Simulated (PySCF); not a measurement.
Z-matrix (Å, degrees):
```
Si
C 1 1.7501
H 2 1.0840 1 122.64
H 2 1.0844 3 115.45 1 179.99
C 1 1.7501 2 123.35 3 179.98
H 5 1.0841 1 122.64 2 -179.99
H 5 1.0844 6 115.45 1 -179.99
H 1 1.4785 2 118.33 3 -0.01
```
Charge 0, spin multiplicity 2.

Problem. What dipole moment, highest occupied spin orbital and total energy does PBE-D3(BJ)/def2-TZVP // PBE0-D3(BJ)/def2-TZVP run with PySCF 2.14.0 give?

Solution. 
```yaml
dipole_moment: 0.04 D
highest_occupied_spin_orbital: -5.23 eV
total_energy: -368.3956 Ha
```
